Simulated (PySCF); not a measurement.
Gas-phase reaction: 3 (CH₃)₂SiH₂ + H₃SiCCH = 4 CH₃ + 4 CH₃SiH

Energies from PySCF, thermal terms from the rigid-rotor harmonic-oscillator model, ideal gas at 1 bar. † marks an energy on the PBE0/def2-TZVP geometry and frequencies; other levels use their own. CCSD(T) freezes the core. 6-31G* has spherical d functions here. Open shells (unrestricted): CH₃ (multiplicity 2); the rest are closed-shell singlets. B3LYP is the form with VWN-RPA correlation. CH₃SiH: computed as isolated molecules; such fragments, hydroxides, amides, oligomers or adducts are transient or little studied in the gas. CCSD(T) isn't extrapolated to the basis-set limit; its ΔH°(298 K) is 1371.4 kJ in def2-SVP and 1419.3 kJ in def2-TZVPP. The harmonic model lacks anharmonicity and excited electronic states, which grow with temperature; levels with a mode under 35 cm⁻¹ are left out. Internal rotation in (CH₃)₂SiH₂, CH₃SiH is treated as a harmonic vibration of one conformer, which makes the entropy rough.

ΔH° and ΔS° at 298 K: B3LYP/6-31G* 1351 kJ, 659 J/K; BLYP/def2-TZVP† 1321 kJ, 663 J/K; CCSD(T)/def2-SVP† 1371 kJ, 663 J/K; CCSD(T)/def2-TZVPP† 1419 kJ, 663 J/K.

**Question.** With the heat capacities included, give log10 K (1 bar) at 600, 1000, 1200, 1600, 2500 K from B3LYP/6-31G*, BLYP/def2-TZVP†, CCSD(T)/def2-SVP†, CCSD(T)/def2-TZVPP†.

**Answer.** 
```tsv
T (K)	B3LYP/6-31G*	BLYP/def2-TZVP†	CCSD(T)/def2-SVP†	CCSD(T)/def2-TZVPP†
600	-83.0	-80.2	-84.6	-88.7
1000	-36.2	-34.4	-37.0	-39.5
1200	-24.6	-23.1	-25.3	-27.3
1600	-10.3	-9.1	-10.8	-12.3
2500	4.7	5.5	4.4	3.4
```
